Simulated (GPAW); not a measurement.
# BN (F-43m): refractive index against wavelength

The refractive index of BN (F-43m) below the direct gap (8.80 eV on the mesh) is read from one computed spectrum, n = √(Re ε).

Cell: a, b, c = 2.556, 2.556, 2.556 Å (primitive vectors), 2 atoms.

Method: GPAW 26.7.0, PBE, RPA, k-mesh 19×19×19, local fields up to 70 eV, Lorentzian half width 0.12 eV.

Launch of the response step: `OMP_NUM_THREADS=1 python df.py`. The run took 26 s, its band step included, on 1 thread of Arm Neoverse V1 (shared host).

```
wavelength (nm)  photon energy E (eV)       n
            532                 2.331  2.1549
            450                 2.755  2.1673
            405                 3.061  2.1777
            365                 3.397  2.1908
            308                 4.025  2.2202
            266                 4.661  2.2579
            248                 4.999       ?
```

In the single-oscillator model n² − 1 = E₀E_d/(E₀² − E²), so 1/(n² − 1) = E₀/E_d − E²/(E₀E_d) is linear in E².

Working, on the rows shown:

| x = E² (eV²) | y = 1/(n² − 1) |
| --- | --- |
| 5.43137 | 0.274454 |
| 7.59115 | 0.270476 |
| 9.37179 | 0.26721 |
| 11.5384 | 0.263185 |
| 16.2043 | 0.254499 |
| 21.7255 | 0.244015 |

Means: x̄ = 11.977, ȳ = 0.26231. Σ(x − x̄)(y − ȳ) = -0.3398, Σ(x − x̄)² = 182. Slope = -0.3398 / 182 = -0.001868; intercept = ȳ − slope · x̄ = 0.28467. Turned back into n, the line misses the rows shown by at most 0.00032.

Task: What does the fit predict for the withheld row, and how well does it do?

Result: At x = 24.994 the line gives y = 0.238, that is 2.2807. The run gave 2.2817, so the extrapolation is off by 0.00097, 0.8 % of the range in the table.

Refitted with all rows, the slope is -0.001876 and the intercept 0.28476. These give E₀ = √(intercept/−slope) = 12.32 eV and E_d = E₀/intercept = 43.3 eV; E₀ is 1.4 times the direct gap. The electronic limit at long wavelengths, without lattice vibrations, is n = √(1 + 1/intercept) = 2.124. Excitons are left out; PBE gaps are as a rule too small. The values come from a sum over the points of one k-mesh and carry its error, which grows as the direct gap shrinks. The local-field cutoff holds few shells of reciprocal vectors for this small cell, so ε∞ can read a few per cent high.

[Logs are printed without paths, hosts, clocks, repeated set-up lines and the standing remarks that a program may print on its own settings, such as how far it seeks lower states.]
